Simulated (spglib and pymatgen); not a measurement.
Sm5(In2Pt)2 in Pbam

Space group Pbam (No. 55); a = 8.1852 Å, b = 18.4774 Å, c = 3.7241 Å, α = β = γ = 90.00°

```
atom  site  symmetry       x       y       z
----  ----  --------  ------  ------  ------
Sm      4g       ..m  0.1163  0.4158  0.0000
Sm      4g       ..m  0.2422  0.2211  0.0000
Sm      2a     ..2/m  0.0000  0.0000  0.0000
In      4h       ..m  0.4273  0.3508  0.5000
In      4h       ..m  0.2894  0.0696  0.5000
Pt      4h       ..m  0.0229  0.3039  0.5000
```

All In atoms are moved by 0.15 Å along [001], the rest is kept.

### Question
What space group results, and how do the sites split?

### Answer
Orthorhombic, point group mm2 (order 4, from 8), Pearson symbol oP22. Sites in one of the equivalent settings:

Space group Pba2 (No. 32); a = 8.1852 Å, b = 18.4774 Å, c = 3.7241 Å, α = β = γ = 90.00°

```csv
atom,site,symmetry,x,y,z
Sm,4c,1,0.1163,0.4158,0.0000
Sm,4c,1,0.2422,0.2211,0.0000
Sm,2a,..2,0.0000,0.0000,0.0000
In,4c,1,0.4273,0.3508,0.5403
In,4c,1,0.2894,0.0696,0.5403
Pt,4c,1,0.0229,0.3039,0.5000
```

Structure: Materials Project mp-1209194, relaxed with DFT. (spglib and pymatgen; tolerance 0.01 Å.)
